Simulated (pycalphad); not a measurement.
Computed with pycalphad from the COST 507 light-alloy database (1999), at 1 atm. These are 1990s assessments: newer ones move some temperatures and phases. Kinetics are ignored, which matters at the lower temperatures.

Question: How does the equilibrium phase assembly of Cu-7.3Al (at.%) change on cooling from 1500 K to 500 K?

Answer: 
```
T (K)   phases above  phases below
------  ------------  ------------
1353.9        liquid  fcc + liquid
1352.9  fcc + liquid           fcc
```
Changes were sought between steps of 25 K, so a narrower field can be missed.
